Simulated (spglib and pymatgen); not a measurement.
# LaCuPd in P-62m

Space group P-62m (No. 189); a = b = 7.4185 Å, c = 4.0304 Å, α = β = 90.00°, γ = 120.00°

```json
[
 {"atom": "La", "site": "3f", "symmetry": "m2m", "x": "0.0000", "y": "0.6000", "z": "0.0000"},
 {"atom": "Cu", "site": "3g", "symmetry": "m2m", "x": "0.7561", "y": "0.7561", "z": "0.5000"},
 {"atom": "Pd", "site": "2d", "symmetry": "-6..", "x": "0.3333", "y": "0.6667", "z": "0.5000"},
 {"atom": "Pd", "site": "1a", "symmetry": "-62m", "x": "0.0000", "y": "0.0000", "z": "0.0000"}
]
```

Problem. Describe the stacking of atomic layers parallel to (001) and the surface mesh of an ideal cut.

Solution. Surface mesh 7.419 Å × 7.419 Å, angle 120.0°, area 47.66 Å². The stacking repeats (up to a lateral shift) every 4.030 Å. Layers (atoms within 0.1 Å grouped), per mesh:

```json
[
 {"layer": "1", "height (Å)": "0.00", "atoms": "Cu3 Pd2", "gap to next (Å)": "2.02"},
 {"layer": "2", "height (Å)": "2.02", "atoms": "La3 Pd", "gap to next (Å)": "2.02"}
]
```

Coordinates from mp-1205789 of the Materials Project (computed, not measured). By spglib and pymatgen, symprec 0.01 Å.
